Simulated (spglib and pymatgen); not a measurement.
Simulated powder pattern, Cu Kα, λ = 1.54184 Å (kinematic, ideal powder, no thermal factors, no anomalous dispersion; the 14 strongest lines at most, above 1 %, up to 2θ = 90°):

```csv
2θ (°),I/Imax (%)
18.40,22
19.17,27
20.77,100
26.70,18
32.16,22
34.51,27
37.71,29
38.60,20
47.89,11
51.09,18
51.34,12
52.97,7.9
58.86,11
61.04,6.8
```

Q: To which candidate does the pattern belong?
(A) Cs, C2/m (No. 12), a = 6.0380 Å, b = 8.6763 Å, c = 5.1101 Å, α = γ = 90.00°, β = 120.26°
(B) Cs, Fm-3m (No. 225), a = b = c = 7.8967 Å, α = β = γ = 90.00°
(C) Cs, P6₃/mmc (No. 194), a = b = 5.5663 Å, c = 9.2585 Å, α = β = 90.00°, γ = 120.00°
(D) Cs, Im-3m (No. 229), a = b = c = 6.2569 Å, α = β = γ = 90.00°

A: C, Cs, P6₃/mmc (No. 194), a = b = 5.5663 Å, c = 9.2585 Å, α = β = 90.00°, γ = 120.00°

Other candidates: Cs, DFT-relaxed, Materials Project mp-1; Cs, DFT-relaxed, Materials Project mp-1055940; Cs, DFT-relaxed, Materials Project mp-1096915.

Coordinates from mp-11832 of the Materials Project (computed, not measured). (spglib and pymatgen; tolerance 0.01 Å.)
